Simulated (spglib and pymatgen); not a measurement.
Space group C2/c (No. 15); a = 14.168 Å, b = 6.589 Å, c = 10.132 Å, α = γ = 90.00°, β = 122.08°

```csv
atom,site,symmetry,x,y,z
Lu,8f,1,0.1403,0.3770,0.3375
Lu,8f,1,0.4628,0.2435,0.0318
Si,8f,1,0.3174,0.4071,0.1929
O,8f,1,0.0175,0.4027,0.3975
O,8f,1,0.2024,0.0728,0.4380
O,8f,1,0.2009,0.3495,0.1772
O,8f,1,0.0880,0.0085,0.6360
O,8f,1,0.3797,0.2090,0.1738
```

Primitive lattice vectors (Å):
```
 7.0838  -3.2943   0.0000
 7.0838   3.2943   0.0000
-5.3805   0.0000   8.5851
```

Task: Compute the reciprocal basis b1, b2, b3 (a_i·b_j = 2π δ_ij).

Result: rows in 1/Å:
```
 0.4435  -0.9537   0.2779
 0.4435   0.9537   0.2779
 0.0000   0.0000   0.7319
```

Zone volume 0.6191 Å⁻³.

Task: How many irreducible k-points remain of a Γ-centred 4×4×3 mesh, with time reversal?

Result: 17 of 48.

The structure is the DFT-relaxed one (GGA, GGA+U or r2SCAN) of Materials Project entry mp-16969. By spglib and pymatgen, symprec 0.01 Å.
